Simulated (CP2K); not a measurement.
CP2K 2026.2, DFT, PBE, Gaussian and plane waves, DZVP-MOLOPT bases, GTH-PBE potentials: CdBr2, atoms displaced (from the phase in space group 166, mp-568690), 3 atoms. Basis and mesh were picked for this test and aren't claimed converged.

```
Property                                                                       Value
--------------------------------  --------------------------------------------------
cell                                           6.89, 6.89, 6.89 Å; 33.9, 33.9, 33.9°
distance to the nearest atom                                          2.73 to 2.83 Å
task                                                                             scf
basis                             Br=DZVP-MOLOPT-SR-GTH-q7 Cd=DZVP-MOLOPT-SR-GTH-q12
GLOBAL/RUN_TYPE                                                         ENERGY_FORCE
GLOBAL/PRINT_LEVEL                                                               LOW
QS/METHOD                                                                        GPW
QS/EPS_DEFAULT                                                                 1e-12
MGRID/CUTOFF                                                                  400 Ry
MGRID/REL_CUTOFF                                                               50 Ry
SCF/SCF_GUESS                                                                 ATOMIC
SCF/EPS_SCF                                                                    1e-06
SCF/MAX_SCF                                                                      150
SCF/DIAGONALIZATION/ALGORITHM                                               STANDARD
SCF/ADDED_MOS                                                                      6
SCF/SMEAR/METHOD                                                         FERMI_DIRAC
SCF/SMEAR/ELECTRONIC_TEMPERATURE                                             [K] 300
KPOINTS/SCHEME                                                  MONKHORST-PACK 6 6 6
KPOINTS/GAMMA_CENTERED                                                             T
GLOBAL/PREFERRED_DIAG_LIBRARY                                         ELPA (default)
MGRID/NGRIDS                                                             4 (default)
basis functions                                                                   51
```

Settings of this run: SCF/MIXING/METHOD = BROYDEN_MIXING, SCF/MIXING/ALPHA = 0.4, SCF/MIXING/NBUFFER = 8, SCF/MIXING/NSKIP = 0, SCF/MIXING/BETA = 2.5; 2 ranks.

```
step       method  convergence  change of energy (Ha)
----  -----------  -----------  ---------------------
1     NoMix/Diag.   1.75186453              -7.31E+01
2     Broy./Diag.   0.02093620               3.78E-01
3     Broy./Diag.   0.16789938              -2.17E-01
4     Broy./Diag.   0.00663623              -2.28E-01
5     Broy./Diag.   0.01679486               2.39E-02
6     Broy./Diag.   0.00357280               3.69E-02
7     Broy./Diag.   0.00256072               3.37E-02
8     Broy./Diag.   0.00112529               2.43E-02
9     Broy./Diag.   0.00053269               7.71E-03
10    Broy./Diag.   0.00072889              -7.21E-04
11    Broy./Diag.   0.00011621              -4.93E-04
12    Broy./Diag.   0.00006304              -1.32E-03
13    Broy./Diag.   0.00007290              -2.88E-04
14    Broy./Diag.   0.00004121              -1.01E-04
15    Broy./Diag.   0.00004009               4.51E-05
16    Broy./Diag.   0.00000528              -5.49E-05
17    Broy./Diag.   0.00000755              -4.56E-05
18    Broy./Diag.   0.00000381              -1.50E-05
19    Broy./Diag.   0.00000349               7.30E-06
20    Broy./Diag.   0.00000347               2.20E-05
21    Broy./Diag.   0.00000303               1.44E-05
22    Broy./Diag.   0.00000165               3.21E-06
23    Broy./Diag.   0.00000138               5.69E-06
24    Broy./Diag.   0.00000009               3.82E-06
```

It converged after 24 SCF steps.

Which change of one setting makes this cycle converge in far fewer steps?

One answer among several that fit: SCF/MIXING/BETA = 0.25 (10 SCF steps) or SCF/MIXING/BETA = 0.5 (default) (12 SCF steps), all else kept. The other changes of this size gave: SCF/MIXING/BETA = 1 (14); SCF/MIXING/BETA = 1.5 (19). The first change moves the result by: energy under 0.001 meV/atom, forces (largest component) 0.0011 meV/Å. Counts are of single runs.
